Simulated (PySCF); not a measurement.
C2H3ClO2Si. Atoms are numbered in the order given.

```xyz
9

Cl     2.0116    -0.4505     0.0000
Si     0.2893     0.6557     0.0000
O     -0.7458     0.2065     1.2459
C     -1.8214    -0.4309     0.6697
C     -1.8214    -0.4309    -0.6697
O     -0.7458     0.2065    -1.2459
H      0.6520     2.0825     0.0000
H     -2.5549    -0.8684     1.3448
H     -2.5549    -0.8684    -1.3448
```

The structure is a stationary point at PBE0-D3(BJ)/def2-SVP. This is a generated structure with no PubChem entry under its InChIKey; it may be hypothetical.

All values below come from PySCF with PBE0-D3(BJ)/def2-SVP.

Frequencies are harmonic and unscaled.

| mode | ν (cm⁻¹) | IR (km/mol) | moving atoms (share of kinetic energy) |
|---|---|---|---|
| 1 | 107 | 1.0 | C 36 %, Cl 25 %, O 16 %, H 12 %, Si 11 % |
| 2 | 185 | 0.8 | O 44 %, Cl 23 %, Si 18 %, C 10 % |
| 3 | 313 | 18.3 | O 55 %, Cl 29 % |
| 4 | 508 | 47.8 | Si 43 %, O 33 %, C 13 %, Cl 9 % |
| 5 | 555 | 0.0 | C 54 %, H 24 %, O 23 % |
| 6 | 592 | 84.3 | Si 41 %, Cl 29 %, O 24 % |
| 7 | 711 | 1.4 | H 85 %, O 11 % |
| 8 | 751 | 56.4 | H 79 %, C 19 % |
| 9 | 768 | 22.9 | O 38 %, Si 38 %, C 18 % |
| 10 | 833 | 18.7 | H 44 %, O 39 %, Si 14 % |
| 11 | 863 | 0.8 | H 71 %, C 29 % |
| 12 | 871 | 298.5 | H 53 %, Si 30 %, O 16 % |
| 13 | 893 | 74.1 | O 43 %, C 41 %, H 11 % |
| 14 | 1098 | 68.4 | H 43 %, C 34 %, O 22 % |
| 15 | 1108 | 79.1 | C 38 %, O 36 %, H 26 % |
| 16 | 1232 | 191.9 | H 50 %, O 31 %, C 19 % |
| 17 | 1343 | 10.7 | H 63 %, C 33 % |
| 18 | 1705 | 65.5 | C 90 %, H 8 % |
| 19 | 2347 | 83.1 | H 96 % |
| 20 | 3274 | 4.0 | H 92 %, C 8 % |
| 21 | 3296 | 2.3 | H 90 %, C 10 % |
